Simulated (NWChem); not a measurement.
|  | SMILES | formula | geometry optimised at |
|---|---|---|---|
| A | C1=N[SiH2]CO1 | C2H5NOSi | B3LYP/6-31G* (spherical d) |
| B | C(C)#CB(F)F | C3H3BF2 | PBE0/def2-SVP |
| C | C/N=C\[SiH3] | C2H7NSi | B3LYP/6-31G* (spherical d) |
| D | N([SiH])(C)C | C2H7NSi, singlet | B3LYP/6-31G* (spherical d) |

### Question
Rank by dipole moment, lowest first, as NWChem gives it at PBE0/def2-TZVP. Flexible species stand in one conformer each, which need not be the lowest.

### Answer
C (1.06 D), A (1.83 D), D (2.21 D), B (3.25 D)
